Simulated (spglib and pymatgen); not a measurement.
```
YPdPb
1.0
    7.75480     0.00000     0.00000
   -3.87740     6.71585     0.00000
    0.00000     0.00000     3.92917
Y Pd Pb
3 3 3
Direct
  0.39997   0.00000   0.50000
  0.60003   0.60003   0.50000
  0.00000   0.39997   0.50000
  0.00000   0.00000   0.50000
  0.33333   0.66667   0.00000
  0.66667   0.33333   0.00000
  0.73393   0.00000   0.00000
  0.26607   0.26607   0.00000
  0.00000   0.73393   0.00000
```

Task: Give the reciprocal lattice vectors (with 2π) and the volume of the Brillouin zone.

Result: rows in 1/Å:
```
0.8102  0.4678  0.0000
0.0000  0.9356  0.0000
0.0000  0.0000  1.5991
```

Zone volume 1.212 Å⁻³.

Task: Reduce the Γ-centred 4×4×6 Monkhorst–Pack mesh by symmetry and time reversal: how many points are left?

Result: 16 of 96.

Coordinates from mp-1205369 of the Materials Project (computed, not measured). By spglib and pymatgen, symprec 0.01 Å.
